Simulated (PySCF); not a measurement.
Gas-phase reaction: 2 AlCl2 + 4 OH = AlCl3.H2O + 3 O + AlH2Cl

Energies from PySCF, thermal terms from the rigid-rotor harmonic-oscillator model, ideal gas at 1 bar. † marks an energy on the PBE0/def2-TZVP geometry and frequencies. MP2 freezes the core. Open shells (unrestricted): AlCl2 (multiplicity 2), OH (multiplicity 2), O (multiplicity 3); the rest are closed-shell singlets. Spin-orbit splitting is ignored; it lowers the true energy and changes the entropy of OH, O. B3LYP is the form with VWN-RPA correlation. Adducts (AlCl3.H2O) have no counterpoise correction, and HF, PBE, BLYP, B3LYP and PBE0 lack dispersion. AlCl3.H2O, AlH2Cl: computed as isolated molecules; such fragments, hydroxides, amides, oligomers or adducts are transient or little studied in the gas. MP2 isn't extrapolated to the basis-set limit.

MP2/def2-TZVPP† gives ΔH°(298 K) = -28 kJ.

Problem. What do B3LYP/def2-TZVP†, r2SCAN/def2-TZVP†, LDA/def2-TZVP† give?

Solution. B3LYP/def2-TZVP†: 31 kJ; r2SCAN/def2-TZVP†: 43 kJ; LDA/def2-TZVP†: 80 kJ. For scale, ΔH°(298 K) is -28 kJ at this level, -30 kJ at ωB97M-V/def2-TZVP†, and runs from -226 to 480 kJ over the 20 levels computed.
